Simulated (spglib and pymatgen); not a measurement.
Simulated powder pattern, Fe Kα, λ = 1.93735 Å (kinematic, ideal powder, no thermal factors, no anomalous dispersion; the 14 strongest lines at most, above 1 %, up to 2θ = 90°):

```csv
2θ (°),I/Imax (%)
30.81,40
40.04,36
41.61,100
43.53,41
47.96,29
60.79,4.7
64.17,1.5
71.28,7.4
72.46,11
79.64,3.1
83.64,3.2
85.01,6.4
85.04,5.1
89.34,3.2
```

Problem. To which candidate does the pattern belong?
A) O2, P4₁2₁2 (No. 92), a = b = 4.0442 Å, c = 8.7833 Å, α = β = γ = 90.00°
B) O2, C2/c (No. 15), a = 7.6980 Å, b = 9.3376 Å, c = 4.7518 Å, α = γ = 90.00°, β = 119.88°
C) O2, R-3m, hexagonal axes (No. 166), a = b = 3.3499 Å, c = 11.1960 Å, α = β = 90.00°, γ = 120.00°
D) O2, C2/m (No. 12), a = 5.7028 Å, b = 3.3248 Å, c = 4.3629 Å, α = γ = 90.00°, β = 123.29°

Solution. D, O2, C2/m (No. 12), a = 5.7028 Å, b = 3.3248 Å, c = 4.3629 Å, α = γ = 90.00°, β = 123.29°

Other candidates: O2, DFT-relaxed, Materials Project mp-610917; O2, DFT-relaxed, Materials Project mp-723285; O2, DFT-relaxed, Materials Project mp-1087546.

Coordinates from mp-611836 of the Materials Project (computed, not measured). (spglib and pymatgen; tolerance 0.01 Å.)
